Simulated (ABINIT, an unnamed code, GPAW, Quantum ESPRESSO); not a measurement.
# CaH2 (P1, 6 atoms in the cell) computed with different codes at matched settings

Self-consistent single point, at a second geometry (lattice scaled by 0.98). First geometry:

```yaml
crystal:
  lattice:
    - [1.88982, -3.32855, 0.00000]
    - [1.88982, 3.32855, 0.00000]
    - [0.00000, 0.00000, 5.34597]
  atoms:
    - { symbol: Ca, position: [0.15217, 0.82757, 0.75064] }
    - { symbol: Ca, position: [0.84069, 0.17797, 0.25862] }
    - { symbol: H, position: [0.82382, 0.16392, 0.75223] }
    - { symbol: H, position: [0.18655, 0.82519, 0.25397] }
    - { symbol: H, position: [0.50249, 0.50060, 0.49170] }
    - { symbol: H, position: [0.49429, 0.50475, 0.99283] }
```

Shared settings, as the unnamed code writes them: kpoints.mp_grid.grid = 5 5 3; scf.occupations.method = fixed. Potentials and cutoffs stand in the table.

```csv
code,model,ΔF from the first geometry (meV/atom),pressure (GPa),largest force (eV/Å),gap on the mesh (eV),cutoff
Quantum ESPRESSO,"LDA (PZ), GBRV 1.5 ultrasoft (LDA) pseudopotentials",-10.5,-0.97,0.483,0.695,40 Ry
unnamed code,"LDA (PW92), PAW files made with PBE",-10.6,-1.07,0.482,0.692,420 eV
ABINIT,"LDA (PW92), norm-conserving pseudopotentials (PseudoDojo nc-sr-04 LDA standard)",-10.7,-1.04,0.481,0.695,37 Ha
GPAW,"LDA (Perdew-Wang 92), GPAW PAW datasets LDA (gpaw-data 1.0.1)",-8.6,-0.46,0.489,0.716,850 eV
```

Size of the force on each atom (eV/Å): Sizes of forces hide their directions.

```
code                Ca1    Ca2     H3     H4     H5     H6
----------------  -----  -----  -----  -----  -----  -----
Quantum ESPRESSO  0.190  0.467  0.089  0.483  0.127  0.131
unnamed           0.189  0.465  0.089  0.482  0.127  0.131
ABINIT            0.189  0.464  0.089  0.481  0.127  0.131
GPAW              0.192  0.473  0.089  0.489  0.128  0.132
```

Gaps are read on the mesh.

The spread over the programs that give each value: ΔF from the first geometry within 2.1 meV/atom; pressure within 0.61 GPa; largest force within 0.008 eV/Å; gap on the mesh within 0.024 eV.

The unnamed code's pressure is given at a fixed set of plane waves, as the other plane-wave codes print theirs; with its correction for the finite basis it is -0.99 GPa. The same LDA comes in different parametrisations, which differ slightly.

The starting cell comes from a database of computed structures (which also holds hypothetical and non-ambient phases and stackings), without a prior relaxation at this level. Its atoms were displaced at random from the sites of space group no. 63. For this run, on top of that: lattice scaled by 0.98.

Keys are those of the unnamed code.
